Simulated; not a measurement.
# A ZnS/MgS heterostructure: alignment and tunnelling

Wanted: offsets, T(E) and decay with thickness for ZnS/MgS. The lead is ZnS zinc blende(111) and the layer set into it MgS zinc blende(111), on a common net of side 3.942 Å (+2.3 % and -2.2 % against typed lattice constants near PBE's). Layer spacings come from each crystal relaxed along the normal on that net, and the joins take the mean spacing. The first steps treat the bulk crystals alone. r2SCAN has lattice constants of its own, so the true strain differs.

Calculated with an electronic-structure code; r2SCAN DFT, plane waves, PAW files, in the first sound run; inputs show where later runs differ.

Most raw output is cut from this account.

### Step 1. The structure

It takes space group R3m (No. 160, trigonal). The conventional cell has a = 3.942 Å, b = 3.942 Å, c = 9.288 Å, α = 90.00°, β = 90.00°, γ = 120.00°. Zn has 4 S at 2.32 to 2.40 Å nearest. Nearest to S lie 4 Zn at 2.32 to 2.40 Å. Farther neighbours and most contacts between anions are not listed.

### Step 2. Relaxing along the normal, strain 0.0229, crystal ZnS zinc blende(111)

The crystal is held to the common net and relaxed along the normal.

File input.yaml:

```yaml
crystal:
  lattice:
    - [3.942, 0.0, 0.0]
    - [-1.971, 3.4138721417, 0.0]
    - [0.0, 0.0, 9.2883287359]
  atoms:
    - { symbol: Zn, position: [0.0, 0.0, 0.0] }
    - { symbol: S, position: [0.0, 0.0, 0.25] }
    - { symbol: Zn, position: [0.3333333333, 0.6666666667, 0.3333333333] }
    - { symbol: S, position: [0.3333333333, 0.6666666667, 0.5833333333] }
    - { symbol: Zn, position: [0.6666666667, 0.3333333333, 0.6666666667] }
    - { symbol: S, position: [0.6666666667, 0.3333333333, 0.9166666667] }
kpoints:
  mp_grid: { grid: [8, 8, 4] }
scf:
  occupations: { method: fixed }
  max_iter: 120
hamiltonian:
  xc: r2scan
output: {}
relax:
  f_tol: 0.01
  max_steps: 40
  cell: { fix: [a, b, angles] }
```

Command:

```console
> dft run input.yaml --threads 4 --pin off --max-ram 8192MiB --backend cpu --events-out ev --progress --plain --runs-dir out
```

Wall time 83 s (4 threads of Arm Neoverse N1, shared host); peak memory 0.67 GiB.

Relaxation path:

```tsv
step	energy less that of the first step (eV)	largest force component (eV/Å)	pressure (GPa)	volume (Å³)
1	0.0000	0.1982	-4.14	125.00
2	-0.0180	0.1221	-3.41	123.41
3	-0.0217	0.0482	-3.23	122.93
4	-0.0223	0.0006	-3.35	123.08
5*	-0.0219	0.0005	-3.35	123.08
```

Relaxation steps marked * repeat the geometry before them on a plane-wave basis chosen anew for their cell, so energy and pressure can jump there.

The run keeps the 18 symmetry operations that it works with, so distortions that break them were not tested.

```tsv
conventional cell, symmetrised	before	after	change
a (Å)	3.942	3.942	-0.0 %
b (Å)	3.942	3.942	-0.0 %
c (Å)	9.288	9.146	-1.5 %
volume (Å³/atom)	20.83	20.51	-1.5 %
```

The atoms that moved most (Å, as changes of fractional coordinates times the final cell):

```tsv
atom	dx	dy	dz	length
S4	0.000	0.000	0.027	0.027
Zn5	0.000	0.000	-0.027	0.027
Zn1	0.000	0.000	-0.027	0.027
S6	0.000	0.000	0.027	0.027
Zn3	0.000	0.000	-0.027	0.027
S2	0.000	0.000	0.027	0.027
```

Final coordinates:

```cif
data_structure
_symmetry_space_group_name_H-M 'P 1'
_symmetry_Int_Tables_number 1
_cell_length_a 3.9420
_cell_length_b 3.9420
_cell_length_c 9.1457
_cell_angle_alpha 90.000
_cell_angle_beta 90.000
_cell_angle_gamma 120.000
_cell_volume 123.08
loop_
_atom_site_label
_atom_site_type_symbol
_atom_site_fract_x
_atom_site_fract_y
_atom_site_fract_z
_atom_site_occupancy
Zn1 Zn 0.00000 0.00000 0.99706 1
S2 S 0.00000 0.00000 0.25294 1
Zn3 Zn 0.33333 0.66667 0.33040 1
S4 S 0.33333 0.66667 0.58627 1
Zn5 Zn 0.66667 0.33333 0.66373 1
S6 S 0.66667 0.33333 0.91960 1
```

Numbers from this step:

| Quantity | Value |
| --- | --- |
| free energy | -12700.2182 eV |
| Fermi energy | 5.164 eV |
| pressure | -3.354 GPa |

The relaxation ends with a largest force component of 4.7e-4 eV/Å.

### Step 3. The bulk crystal and its band edges, strain 0.0229, crystal ZnS zinc blende(111)

The band edges of this cell are searched, off the mesh as well.

File input.yaml:

```yaml
crystal:
  lattice:
    - [3.942, 0.0, 0.0]
    - [-1.971, 3.4138721417, 0.0]
    - [0.0, 0.0, 9.1457073257]
  atoms:
    - { symbol: Zn, position: [0.0, 0.0, -0.0029359089] }
    - { symbol: S, position: [0.0, 0.0, 0.2529359089] }
    - { symbol: Zn, position: [0.3333333333, 0.6666666667, 0.3303974244] }
    - { symbol: S, position: [0.3333333333, 0.6666666667, 0.5862692423] }
    - { symbol: Zn, position: [0.6666666667, 0.3333333333, 0.6637307577] }
    - { symbol: S, position: [0.6666666667, 0.3333333333, 0.9196025756] }
kpoints:
  mp_grid: { grid: [8, 8, 4] }
  band_path: { path: [VBM, CBM], npoints: 24 }
scf:
  occupations: { method: fixed }
  max_iter: 120
hamiltonian:
  xc: r2scan
output:
  eigenvalues: true
checkpoint:
  write: ZnS.run
  compress: false
  write_wavefunctions: false
```

Elapsed: 62 s, on 4 threads; peak memory 0.65 GiB.

Numbers from this step:

```
gap on the k-mesh   : 2.284 eV
gap on path         : 2.284 eV, by band count; negative where bands overlap
edge places on path : 0, 0 1/A along the path
```

Levels at VBM (eV): -6.51, -6.51, -6.49, -6.41, -6.41, -6.41, -6.41, -6.30, -6.30, -6.02, -6.02, -6.01, -6.01, -6.01, -6.01, -3.79, -3.79, -0.96, -0.96, -0.96, -0.96, -0.23, -0.23, 0.00, 2.28, 3.36, 3.36, 6.53, 6.53, 7.12.

The searched edges give 2.28 eV, as on the mesh.

### Step 4. Relaxing along the normal, strain -0.022, crystal MgS zinc blende(111)

System of this step: MgS. Symmetry: R3m, No. 160, trigonal system. Conventional cell: a = 3.942 Å, b = 3.942 Å, c = 10.024 Å, α = 90.00°, β = 90.00°, γ = 120.00°. Nearest to Mg lie 4 S at 2.42 to 2.51 Å. Nearest to S lie 4 Mg at 2.42 to 2.51 Å. Farther neighbours and most contacts between anions are not listed.

File input.yaml:

```yaml
crystal:
  lattice:
    - [3.942, 0.0, 0.0]
    - [-1.971, 3.4138721417, 0.0]
    - [0.0, 0.0, 10.0244503291]
  atoms:
    - { symbol: Mg, position: [0.0, 0.0, 0.0] }
    - { symbol: S, position: [0.0, 0.0, 0.25] }
    - { symbol: Mg, position: [0.3333333333, 0.6666666667, 0.3333333333] }
    - { symbol: S, position: [0.3333333333, 0.6666666667, 0.5833333333] }
    - { symbol: Mg, position: [0.6666666667, 0.3333333333, 0.6666666667] }
    - { symbol: S, position: [0.6666666667, 0.3333333333, 0.9166666667] }
kpoints:
  mp_grid: { grid: [8, 8, 4] }
scf:
  occupations: { method: fixed }
  max_iter: 120
hamiltonian:
  xc: r2scan
output: {}
relax:
  f_tol: 0.01
  max_steps: 40
  cell: { fix: [a, b, angles] }
```

The job ended after 56 s (4 threads; peak memory 0.67 GiB).

Step by step:

```tsv
step	energy less that of the first step (eV)	largest force component (eV/Å)	pressure (GPa)	volume (Å³)
1	0.0000	0.2433	0.67	134.90
2	-0.0181	0.1244	1.13	133.73
3	-0.0223	0.0097	1.25	133.38
4	-0.0223	0.0004	1.19	133.52
5*	-0.0221	0.0004	1.19	133.52
```

Relaxation steps marked * repeat the geometry before them on a plane-wave basis chosen anew for their cell, so energy and pressure can jump there.

The run keeps the 18 symmetry operations that it works with, so distortions that break them were not tested.

```tsv
conventional cell, symmetrised	before	after	change
a (Å)	3.942	3.942	-0.0 %
b (Å)	3.942	3.942	-0.0 %
c (Å)	10.024	9.921	-1.0 %
volume (Å³/atom)	22.48	22.25	-1.0 %
```

The atoms that moved most (Å, as changes of fractional coordinates times the final cell):

```tsv
atom	dx	dy	dz	length
S6	0.000	0.000	-0.017	0.017
Mg1	0.000	0.000	0.017	0.017
Mg3	0.000	0.000	0.017	0.017
S2	0.000	0.000	-0.017	0.017
S4	0.000	0.000	-0.017	0.017
Mg5	0.000	0.000	0.017	0.017
```

Final coordinates:

```xyz
6
Lattice="3.9420 0.0000 0.0000 -1.9710 3.4139 0.0000 0.0000 0.0000 9.9213" Properties=species:S:1:pos:R:3 pbc="T T T"
Mg    0.0000    0.0000    0.0169
S     0.0000    0.0000    2.4635
Mg    0.0000    2.2759    3.3240
S     0.0000    2.2759    5.7705
Mg    1.9710    1.1380    6.6310
S     1.9710    1.1380    9.0776
```

This step gave:

```
free energy  : -8506.5167 eV
Fermi energy : 3.061 eV
pressure     : 1.186 GPa
```

The relaxation ends with a largest force component of 3.7e-4 eV/Å.

### Step 5. Band edges, strain -0.022, crystal MgS zinc blende(111)

The band edges of the next crystal.

File input.yaml:

```yaml
crystal:
  lattice:
    - [3.942, 0.0, 0.0]
    - [-1.971, 3.4138721417, 0.0]
    - [0.0, 0.0, 9.921264955]
  atoms:
    - { symbol: Mg, position: [0.0, 0.0, 0.0016996149] }
    - { symbol: S, position: [0.0, 0.0, 0.2483003851] }
    - { symbol: Mg, position: [0.3333333333, 0.6666666667, 0.3350329482] }
    - { symbol: S, position: [0.3333333333, 0.6666666667, 0.5816337184] }
    - { symbol: Mg, position: [0.6666666667, 0.3333333333, 0.6683662816] }
    - { symbol: S, position: [0.6666666667, 0.3333333333, 0.9149670518] }
kpoints:
  mp_grid: { grid: [8, 8, 4] }
  band_path: { path: [VBM, CBM], npoints: 24 }
scf:
  occupations: { method: fixed }
  max_iter: 120
hamiltonian:
  xc: r2scan
output:
  eigenvalues: true
checkpoint:
  write: MgS.run
  compress: false
  write_wavefunctions: false
```

Run time: 41 s. Hardware: 4 threads; peak memory 0.65 GiB.

Numbers from this step:

```
gap on the k-mesh : 4.171 eV
gap on path       : 4.171 eV, by band count; negative where bands overlap
```

Levels at VBM (eV): -2.70, -2.70, -0.23, -0.23, -0.23, -0.23, -0.18, 0.00, 0.00, 4.17, 5.96, 5.96.

The searched edges give 4.17 eV, as on the mesh.

### Step 6. T(E) of the stack, stack ZnS 12 / MgS 2, barrier thickness 3.25 Å

This step: r2SCAN DFT, plane waves, PAW files; ballistic transmission by layer matching, the first crystal as both leads.

System of this step: ZnS (12) / MgS (2). The cell holds 14 atoms: 7 S, 6 Zn and 1 Mg. Its edges and angles: a = 3.942 Å, b = 3.942 Å, c = 21.718 Å, α = 95.2°, β = 84.8°, γ = 120.0°. Regions: 0: ZnS, 12 atoms (6 S and 6 Zn); 1: MgS, 2 atoms (1 S and 1 Mg). The structure's axis is c.

The layer is set into the first crystal, whose middle serves as both leads. T(E) is solved over a window about the lead's gap, at the wavevectors (0, 0).

File input.yaml:

```yaml
crystal:
  lattice:
    - [3.942, 0.0, 0.0]
    - [-1.971, 3.4138721417, 0.0]
    - [1.971, -1.1379573806, 21.5985029697]
  atoms:
    - { symbol: S, position: [0.0, 0.0, 0.0] }
    - { symbol: Zn, position: [0.3223998541, 0.6776001459, 0.0328004376] }
    - { symbol: S, position: [0.2862842529, 0.7137157471, 0.1411472412] }
    - { symbol: Zn, position: [0.6086841071, 0.3913158929, 0.1739476788] }
    - { symbol: S, position: [0.5725685059, 0.4274314941, 0.2822944824] }
    - { symbol: Zn, position: [-0.10503164, 0.10503164, 0.3150949201] }
    - { symbol: S, position: [-0.1411472412, 0.1411472412, 0.4234417236] }
    - { symbol: Zn, position: [0.1812526129, 0.8187473871, 0.4562421613] }
    - { symbol: S, position: [0.1451370117, 0.8548629883, 0.5645889649] }
    - { symbol: Zn, position: [0.4675368658, 0.5324631342, 0.5973894025] }
    - { symbol: S, position: [0.4314212646, 0.5685787354, 0.7057362061] }
    - { symbol: Zn, position: [-0.2461788812, 0.2461788812, 0.7385366437] }
    - { symbol: S, position: [-0.2831160117, 0.2831160117, 0.8493480352] }
    - { symbol: Mg, position: [0.0369371305, 0.9630628695, 0.8891886085] }
kpoints:
  mp_grid: { grid: [8, 8, 1] }
scf:
  occupations: { method: fixed }
  max_iter: 120
hamiltonian:
  xc: r2scan
output:
  eigenvalues: true
  transmission:
    leads: [[5, 7]]
    kpoints: [[0.0, 0.0]]
    e_range: [-1.5, 4.3]
    de: 0.07
  write_potential: true
  write_density: true
  volumetric_format: npy
```

Run time: 72 s. Hardware: 4 threads; peak memory 1.5 GiB.

A gap read on the k-mesh alone can miss the band edges.

Numbers from this step:

* free energy: -28235.8910 eV
* Fermi energy: 4.847 eV
* gap on the k-mesh: 2.436 eV
* potential step in the lower lead: 10 meV
* slowest decay in the lead, at its filling level: 0.1662 Å⁻¹

One spin. The transmission, mean over the listed wavevectors by energy, zero at the highest filled level on the SCF mesh:

```tsv
energy (eV)	transmission, mean over the listed wavevectors
-1.5000	0.760
-1.2200	0.763
-1.0100	1.61
-0.9400	2.06
-0.7300	1.50
-0.5200	1.17
-0.2400	0.804
-0.0300	0.524
0.2500	0
0.5300	0
0.7400	0
1.0200	0
1.2300	0
1.5100	0
1.7200	0
2.0000	0
2.2800	0
2.4900	0.850
2.7700	0.956
2.9800	0.970
3.0500	0.971
3.2600	0.935
3.4700	0.741
3.7500	0
4.0300	0
```

Lower lead, k parallel (0, 0); values up to 1.5 1/Å, a degenerate pair printed once or twice; energies at which all values exceed this have no row. Im kz of the slowest decaying states against energy, zero at the highest filled level on the SCF mesh:

```tsv
energy (eV)	decay 1 (Å⁻¹)	decay 2 (Å⁻¹)	decay 3 (Å⁻¹)	decay 4 (Å⁻¹)
-1.430	0.433	1.32	1.35	1.44
-1.220	0.296	1.30	1.38	1.41
-1.010	1.28	1.38	1.41	-
-0.800	1.25	1.35	1.46	-
-0.590	1.23	1.33	1.33	-
-0.380	1.20	1.31	-	-
-0.170	1.17	1.28	-	-
-0.030	0.188	1.15	1.27	-
0.180	0.0566	0.317	1.12	1.25
0.390	0.107	0.392	1.09	1.23
0.600	0.134	0.444	1.05	1.21
0.810	0.151	0.483	1.01	1.19
1.020	0.162	0.513	0.968	1.17
1.230	0.166	0.536	0.536	0.923
1.370	0.166	0.548	0.892	1.14
1.580	0.161	0.563	0.844	1.12
1.790	0.150	0.574	0.792	1.11
2.000	0.130	0.582	0.736	1.09
2.210	0.0948	0.588	0.677	1.07
2.420	0.590	0.611	1.05	-
2.630	0.537	0.591	1.03	-
2.770	0.480	0.590	1.01	-
2.980	0.375	0.588	0.588	0.991
3.190	0.209	0.584	0.969	-
3.400	0.577	0.947	1.47	-
3.610	0.089	0.570	0.924	1.41
3.820	0.193	0.560	0.900	1.36
4.030	0.239	0.549	0.875	1.32
4.170	0.258	0.541	0.858	1.29
```

Lower lead, k parallel (0, 0). The Re kz of states that move upwards by energy, zero at the highest filled level on the SCF mesh:

```tsv
energy (eV)	channel 1 (Å⁻¹)	channel 2 (Å⁻¹)	channel 3 (Å⁻¹)
-1.50	-0.348	-	-
-1.36	-0.326	-	-
-1.22	-0.305	-	-
-1.01	-0.877	-0.877	-0.271
-0.87	-0.706	-0.706	-0.249
-0.73	-0.588	-0.588	-0.226
-0.59	-0.486	-0.486	-0.202
-0.38	-0.333	-0.333	-0.163
-0.24	-0.213	-0.213	-0.134
-0.10	-0.101	-	-
-0.03	-0.0813	-	-
0.04	-0.0562	-	-
0.18	-	-	-
0.39	-	-	-
0.53	-	-	-
0.67	-	-	-
0.81	-	-	-
0.95	-	-	-
1.16	-	-	-
1.30	-	-	-
1.44	-	-	-
1.58	-	-	-
1.79	-	-	-
1.93	-	-	-
2.07	-	-	-
2.21	-	-	-
2.35	-	-	-
2.56	0.102	-	-
2.70	0.144	-	-
2.84	0.182	-	-
2.98	0.219	-	-
3.12	0.258	-	-
3.33	-0.858	0.325	-
3.47	-0.681	0.389	-
3.61	-	-	-
3.75	-	-	-
3.96	-	-	-
4.10	-	-	-
4.24	-	-	-
```

At the listed wavevectors the lead's channels close after +0.04 eV and open again at +2.42 eV (grid energies). At +2.62 eV, 0.2 eV over the upper of these grid energies, the mean transmission is 0.93, and at -0.16 eV it is 0.70. In the worse lead the potential repeats within 10 meV, which the program lets pass.

### Step 7. T(E) of the stack, stack ZnS 12 / MgS 6, barrier thickness 9.87 Å

System of this step: ZnS (12) / MgS (6). The cell holds 18 atoms: 9 S, 6 Zn and 3 Mg. Its edges and angles: a = 3.942 Å, b = 3.942 Å, c = 28.213 Å, α = 90.0°, β = 90.0°, γ = 120.0°. Regions: 0: ZnS, 12 atoms (6 S and 6 Zn); 1: MgS, 6 atoms (3 S and 3 Mg). The structure's axis is c.

A thicker layer on the same net, with the same lead.

File input.yaml:

```yaml
crystal:
  lattice:
    - [3.942, 0.0, 0.0]
    - [-1.971, 3.4138721417, 0.0]
    - [0.0, 0.0, 28.2126796064]
  atoms:
    - { symbol: S, position: [0.0, 0.0, 0.0] }
    - { symbol: Zn, position: [0.3333333333, 0.6666666667, 0.0251107076] }
    - { symbol: S, position: [0.3333333333, 0.6666666667, 0.1080567018] }
    - { symbol: Zn, position: [0.6666666667, 0.3333333333, 0.1331674095] }
    - { symbol: S, position: [0.6666666667, 0.3333333333, 0.2161134037] }
    - { symbol: Zn, position: [0.0, 0.0, 0.2412241113] }
    - { symbol: S, position: [0.0, 0.0, 0.3241701055] }
    - { symbol: Zn, position: [0.3333333333, 0.6666666667, 0.3492808132] }
    - { symbol: S, position: [0.3333333333, 0.6666666667, 0.4322268074] }
    - { symbol: Zn, position: [0.6666666667, 0.3333333333, 0.457337515] }
    - { symbol: S, position: [0.6666666667, 0.3333333333, 0.5402835092] }
    - { symbol: Zn, position: [0.0, 0.0, 0.5653942169] }
    - { symbol: S, position: [0.0, 0.0, 0.6502270014] }
    - { symbol: Mg, position: [0.3333333333, 0.6666666667, 0.6807273562] }
    - { symbol: S, position: [0.3333333333, 0.6666666667, 0.767446931] }
    - { symbol: Mg, position: [0.6666666667, 0.3333333333, 0.7979472859] }
    - { symbol: S, position: [0.6666666667, 0.3333333333, 0.8846668607] }
    - { symbol: Mg, position: [0.0, 0.0, 0.9151672155] }
kpoints:
  mp_grid: { grid: [8, 8, 1] }
scf:
  occupations: { method: fixed }
  max_iter: 120
hamiltonian:
  xc: r2scan
output:
  eigenvalues: true
  transmission:
    leads: [[5, 7]]
    kpoints: [[0.0, 0.0]]
    e_range: [-1.5, 4.3]
    de: 0.07
  write_potential: true
  write_density: true
  volumetric_format: npy
  elf: true
```

Elapsed: 57 s, on 4 threads; peak memory 1.9 GiB.

This step gave:

- free energy: -33906.9025 eV
- Fermi energy: 4.513 eV
- gap on the k-mesh: 2.605 eV
- potential step in the lower lead: 27.5 meV

One spin. Table of transmission, mean over the listed wavevectors by energy, zero at the highest filled level on the SCF mesh:

```tsv
energy (eV)	transmission, mean over the listed wavevectors
-1.5000	0.777
-1.2200	0.509
-1.0100	0.356
-0.7300	1.66
-0.5200	0.163
-0.2400	0.0944
-0.0300	0.0555
0.2500	0
0.5300	0
0.7400	0
1.0200	0
1.2300	0
1.5100	0
1.7200	0
2.0000	0
2.2800	0
2.4900	0.0148
2.7700	0.140
2.9800	0.191
3.1200	0.201
3.2600	0.184
3.4700	0.0729
3.7500	0
4.0300	0
```

ELF in the ca plane at fractional y = 0.000, with atoms of S and Zn and Mg within 0.2 Å of it. It is the smooth field of the valence electrons, not physical close to the nuclei.

Values, 6 rows by 16 columns, each cell a mean:
```
0.05 0.05 0.04 0.04 0.14 0.06 0.46 0.62 0.76 0.22 0.04 0.08 0.03 0.06 0.15 0.29
0.13 0.39 0.19 0.12 0.36 0.20 0.28 0.77 0.71 0.13 0.39 0.53 0.13 0.29 0.51 0.16
0.32 0.67 0.27 0.24 0.66 0.44 0.05 0.21 0.14 0.16 0.72 0.76 0.17 0.47 0.77 0.48
0.28 0.63 0.26 0.21 0.62 0.38 0.09 0.39 0.30 0.14 0.66 0.74 0.17 0.44 0.75 0.43
0.08 0.26 0.14 0.09 0.25 0.15 0.36 0.81 0.79 0.15 0.24 0.38 0.09 0.21 0.33 0.12
0.06 0.02 0.02 0.04 0.13 0.03 0.48 0.46 0.69 0.24 0.02 0.04 0.02 0.04 0.16 0.32
```
Columns run along c (16.0 Å, from fractional 0.38 to 0.95 of the cell), rows up along a (3.9 Å). Atoms in or near the plane, at fractional coordinates: Zn at (0.57, 0.00), S at (0.65, 0.00), Mg at (0.92, 0.00).

Electrostatic potential energy in the ca plane at fractional y = 0.000, with atoms of S and Zn and Mg within 0.2 Å of it. With pseudopotentials it is smooth inside the atoms' cores, unlike the true potential.

Ten even steps from '0' (-32 eV) to '9' (10 eV), each cell a mean:
```
99999999999851002773010589999999999999872001
99999999999974236897324899999999999999986436
99999999999998889999888999999999999999998888
99998889999999999999999889999998889999999999
99988888999989999999998888999988888999999999
99998889999999999999998888999988888999999999
99999999999999999999999999999999999999999889
99999999999987568998767899999999999999987767
99999999999862014885101699999999999999974104
99999999999840002772120489999999999999861001
```
Columns run along c (16.0 Å, from fractional 0.38 to 0.95 of the cell; values clipped at the 3rd and 97th percentile), rows up along a (3.9 Å). Atoms in or near the plane, at fractional coordinates: Zn at (0.57, 0.00), S at (0.65, 0.00), Mg at (0.92, 0.00).

Valence density in the ca plane at fractional y = 0.000, with atoms of S and Zn and Mg within 0.2 Å of it. It is the smooth field of the valence electrons, not physical close to the nuclei.

Ten steps, logarithmic in the rise over the least value, from '0' (0 e/Å³) to '9' (28 e/Å³), each cell a mean:
```
23210000000000001488522332331000000000000137
32210000000000001233211223321000000000000013
21100000000000000111000111110000000000000011
01000001111000001110000000100000011110000111
00000001121100011110000000000000112110000111
00000001111100001110000000000000111110000111
11100000111000001110000011110000011100000011
22100000000000000122101122211000000000000011
33210000000000001356311233321000000000000024
13210000000000001599622331231000000000000138
```
Columns run along c (16.0 Å, from fractional 0.00 to 0.57 of the cell), rows up along a (3.9 Å). Atoms in or near the plane, at fractional coordinates: S at (0.00, 0.00), Zn at (0.24, 0.00), S at (0.32, 0.00), Zn at (0.57, 0.00).

At the listed wavevectors the lead's channels close after +0.18 eV and open again at +2.49 eV (grid energies). At +2.69 eV, 0.2 eV over the upper of these grid energies, the mean transmission is 0.11, and at -0.02 eV it is 0.053. In the worse lead the potential repeats within 28 meV, which the program flags as too much for a lead, so a field runs through the lead, as a polar stacking gives, or the lead is short.

(Continued in part 2 of 2.)

[Logs are printed without paths, hosts, clocks, repeated set-up lines and the standing remarks that a program may print on its own settings, such as how far it seeks lower states.]

[Hosts, paths, dates, database ids (printed as entryN), source tags and the programs' standing remarks are cut or masked in the printed files.]
